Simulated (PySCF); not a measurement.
C2H6FNSi, SMILES C=C[SiH](N)F. Geometry: PBE-D3(BJ)/def2-SVP. This is a generated structure with no PubChem entry under its InChIKey; it may be hypothetical. One conformer was computed; it need not be the lowest.

Give the equilibrium geometry at PBE-D3(BJ)/def2-SVP (PySCF confirms it by a frequency run) as bond lengths and angles. (The exact figures need the calculation; the answer reports its results.)

This is not unique; one that fits is 
Atoms: Si1 N2 F3 C4 C5 H6 H7 H8 H9 H10 H11. Bond lengths (Å): Si1–N2 1.724, Si1–F3 1.654, Si1–C4 1.866, Si1–H6 1.498, N2–H7 1.022, N2–H8 1.023, C4–C5 1.349, C4–H9 1.106, C5–H10 1.104, C5–H11 1.104. Bond angles (°): N2–Si1–F3 114.5, N2–Si1–C4 109.2, N2–Si1–H6 107.0, F3–Si1–C4 105.2, F3–Si1–H6 105.8, C4–Si1–H6 115.3, Si1–N2–H7 120.5, Si1–N2–H8 119.9, H7–N2–H8 111.0, Si1–C4–C5 122.1, Si1–C4–H9 119.1, C5–C4–H9 118.9, C4–C5–H10 121.0, C4–C5–H11 122.4, H10–C5–H11 116.6.
